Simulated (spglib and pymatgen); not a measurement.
**Li$_{3}$Hg in I4/mmm**

Space group I4/mmm (No. 139); a = b = 4.2049 Å, c = 7.6815 Å, α = β = γ = 90.00°

| atom | site | symmetry | x | y | z |
|---|---|---|---|---|---|
| Li | 4d | -4m2 | 0.0000 | 0.5000 | 0.2500 |
| Li | 2b | 4/mmm | 0.0000 | 0.0000 | 0.5000 |
| Hg | 2a | 4/mmm | 0.0000 | 0.0000 | 0.0000 |

In the conventional cell, repeated periodically, the Hg atom at (0.0000, 0.0000, 0.0000) of the first cell is removed; no atom relaxes.

Q: Give the symmetry of the changed crystal and its independent sites.

A: Tetragonal, point group 4/mmm (order 16, from 16), Pearson symbol tP7. Sites in one of the equivalent settings:

Space group P4/mmm (No. 123); a = 4.2049 Å, b = 4.2049 Å, c = 7.6815 Å, α = 90.00°, β = 90.00°, γ = 90.00°

```csv
atom,site,symmetry,x,y,z
Li,4i,2mm.,0.0000,0.5000,0.2500
Li,1c,4/mmm,0.5000,0.5000,0.0000
Li,1b,4/mmm,0.0000,0.0000,0.5000
Hg,1d,4/mmm,0.5000,0.5000,0.5000
```

Coordinates from mp-976047 of the Materials Project (computed, not measured). Worked out with spglib and pymatgen to 0.01 Å.
